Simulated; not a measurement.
Worked example: self-consistent single point of NiAl (P4mm, 2 atoms in the cell) in the unnamed code.

Level of theory: LDA (PW92), default PAW files made with PBE (plane waves; the unnamed code).

The change in words: lattice scaled by 0.98; kpoints.mp_grid.grid: 11 11 11 → 7 7 7. Reference geometry:
```yaml
crystal:
  lattice:
    - [2.88133, 0.00000, 0.00000]
    - [0.00000, 2.88133, 0.00000]
    - [0.00000, 0.00000, 2.88133]
  atoms:
    - { symbol: Al, position: [0.50000, 0.50000, 0.51735] }
    - { symbol: Ni, position: [0.00000, 0.00000, 0.00000] }
```

Reference input (self-consistent single point, DFT, LDA (PW92), plane waves, default PAW files made with PBE): basis.ecutwfc = 30.9 Ry; kpoints.mp_grid.grid = 11 11 11; hamiltonian.xc = lda; hamiltonian.pseudopotentials = {kind: paw} (the program's default PAW files); scf.occupations.method = fermi_dirac; scf.occupations.width = 0.0073 Ry. This run's input differs from it in these lines:

Input for the unnamed code:
```diff
@@ -3,5 +3,5 @@
   lattice:
-    - [2.881330, 0.000000, 0.000000]
-    - [0.000000, 2.881330, 0.000000]
-    - [0.000000, 0.000000, 2.881330]
+    - [2.823703, 0.000000, 0.000000]
+    - [0.000000, 2.823703, 0.000000]
+    - [0.000000, 0.000000, 2.823703]
   atoms:
@@ -12,3 +12,3 @@
 kpoints:
-  mp_grid: { grid: [11, 11, 11] }
+  mp_grid: { grid: [7, 7, 7] }
 hamiltonian:
```

Output, abridged:

```
SCF iter   1: F=—  HF=-6287.683532 eV  |F-HF|=—  |Δ(HF+E_count)|=         —  Δρ=1.44e-2  dr2=1.91e-2  ethr=1.77e-3  ⟨swp⟩=4.6  Hψ=2720  notcnv=0
all-band conjugate gradients solve this SCF's bands
preconditioner: auto → none
SCF iter   2: F=—  HF=-6287.679974 eV  |F-HF|=—  |Δ(HF+E_count)|=   3.56e-3  Δρ=3.40e-3  dr2=9.33e-4  ethr=9.09e-5  ⟨swp⟩=2.9  Hψ=1280  notcnv=0  defer=3
SCF iter   3: F=—  HF=-6287.679823 eV  |F-HF|=—  |Δ(HF+E_count)|=   1.51e-4  Δρ=9.83e-4  dr2=1.22e-4  ethr=4.44e-6  ⟨swp⟩=1.0  Hψ=594  notcnv=0  defer=3
SCF iter   4: F=—  HF=-6287.679796 eV  |F-HF|=—  |Δ(HF+E_count)|=   2.65e-5  Δρ=7.59e-5  dr2=1.08e-6  ethr=5.79e-7  ⟨swp⟩=1.0  Hψ=594  notcnv=0  defer=3
SCF iter   5: F=—  HF=-6287.679801 eV  |F-HF|=—  |Δ(HF+E_count)|=   4.64e-6  Δρ=8.58e-6  dr2=8.53e-9  ethr=5.15e-9  ⟨swp⟩=2.4  Hψ=956  notcnv=0  defer=3
SCF iter   6: F=-6287.679801 eV  HF=-6287.679801 eV  |F-HF|=1.83e-10  |Δ(HF+E_count)|=  6.15e-10  Δρ=1.08e-6  dr2=2.94e-10  ethr=4.06e-11  ⟨swp⟩=2.6  Hψ=1920  notcnv=0
SCF 1 converged in 6 iterations: F = -6287.679801 eV  dr2 = 2.94e-10
Free energy (F): -6287.679801 eV
Internal energy: -6287.660648 eV  (E = F + TS)
E sigma→0 (E₀):  -6287.670224 eV
Entropy (-TS):   -0.019153 eV (-9.576 meV/atom)
Fermi energy:    14.843008 eV
--- Forces (eV/Å), atoms counted from 1 ---
  atom   1  Al     0.00000000     0.00000000    -0.32530713
  atom   2  Ni     0.00000000     0.00000000     0.32531128
--- Stress (GPa, compression-positive) ---
        1.918170       0.000000       0.000000
        0.000000       1.918170       0.000000
        0.000000       0.000000       1.777788
  P = ⅓ Tr σ = 1.8714 GPa (18.714 kbar)
  The stress holds the Pulay correction. Without it, at fixed plane waves, as pw.x and ABINIT print it: P = 1.7754 GPa
```

The run converged in 6 iterations. Against the reference run the free energy goes down by 22.0 meV/atom, the pressure goes from -8.19 to 1.87 GPa and the largest force goes from 0.260 to 0.325 eV/Å.

The starting cell has typed, rounded lattice constants, without a prior relaxation at this level. Its lattice was rescaled by up to half a per cent. One atom was moved a little off its site on purpose. For this run, on top of that: lattice scaled by 0.98. Spin polarisation is off. The unnamed code's pressure includes its estimate of the finite-basis (Pulay) stress.
